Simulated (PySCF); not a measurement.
C2H8GeMg, SMILES [GeH3][Mg][CH2]C. Atoms are numbered in the order given.

```xyz
12

Mg     0.5036    -0.5671    -0.2520
C      1.6887    -1.8919    -1.3940
C      1.5865    -1.7472    -2.9226
H      1.4261    -2.9260    -1.0992
H      2.7422    -1.7675    -1.0776
H      1.8859    -0.7415    -3.2663
H      0.5577    -1.9110    -3.2883
H      2.2290    -2.4667    -3.4638
Ge    -0.9562     1.0645     1.1456
H     -1.0009     0.7334     2.6641
H     -0.4885     2.5460     1.0840
H     -2.4490     1.1091     0.7132
```
Charge 0, spin multiplicity 1.

Geometry: B3LYP-D3(BJ)/def2-SVP. The structure was generated by enumeration; whether it is a known compound was not checked. One conformer was computed; it need not be the lowest.

All values below come from B3LYP/def2-TZVP run with PySCF.

ESP charges are fitted to the potential on shells at 1.4 to 2.0 van der Waals radii. Atomic charges (e):

```csv
atom,Löwdin,ESP fit,IAO,meta-Löwdin,Mulliken
Mg1,0.34,0.59,1.25,1.14,0.59
C2,-0.54,-0.18,-0.83,-0.72,…
C3,-0.35,-0.03,-0.39,-0.31,-0.34
H4,0.13,-0.02,0.11,0.09,…
H5,0.13,-0.02,0.11,0.09,…
H6,0.12,-0.01,0.12,0.09,0.10
H7,0.12,-0.01,0.12,0.09,0.10
H8,0.11,0.01,0.12,0.10,0.11
Ge9,0.11,-0.25,-0.38,-0.40,…
H10,-0.05,-0.03,-0.08,-0.05,-0.04
H11,-0.05,-0.03,-0.08,-0.05,-0.04
H12,-0.05,-0.03,-0.08,-0.05,-0.04
```

Q: What belongs in the gaps? (The exact figures need the calculation; the answer reports its results.)

A: 
- C2, Mulliken: -0.52
- H4, Mulliken: 0.11
- H5, Mulliken: 0.11
- Ge9, Mulliken: -0.16
